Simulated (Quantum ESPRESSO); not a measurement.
```xyz
10
Lattice="0.0000 5.5504 5.5504 5.5504 0.0000 5.5504 5.5504 5.5504 0.0000" Properties=species:S:1:pos:R:3 pbc="T T T"
Rb     8.3255     8.3255     8.3255
Rb     2.7752     2.7752     2.7752
Li     5.5504     5.5504     5.5504
Y      0.0000     0.0000     0.0000
Br     2.7955     5.5504     5.5504
Br     8.3052     5.5504     5.5504
Br     5.5504     2.7955     5.5504
Br     5.5504     8.3052     5.5504
Br     5.5504     5.5504     2.7955
Br     5.5504     5.5504     8.3052
```
The cell comes from the Materials Project (a computed structure). It is Rb2LiYBr6 in Fm-3m; whether this form has been observed was not checked. Stability against distortions was not tested. The run has no spin polarisation.

A lattice sum over point charges, one formal value an element (Rb +1, Li +1, Y +3, Br -1), with no Sternheimer factor, costs far less than a self-consistent run. Taken along the main axis of each site's self-consistent tensor, it gives:

```json
[
 {"site": "Br (atoms 5, 6, 7, 8, 9, 10)", "V along that axis, point charges (a.u.)": "0.036"}
]
```

**Question.** How do the values of a PBE PAW density (pw.x of a modified build of Quantum ESPRESSO, JTH datasets) with the all-electron reconstruction of Petrilli and co-workers compare?

**Answer.** 
| site | Vzz, PAW (a.u.) | PAW over point charges |
|---|---|---|
| Br | 1.123 | 31 |
  Cores are frozen. Against all-electron runs on small test molecules, this scheme's |Vzz| missed by −5 % on Br.
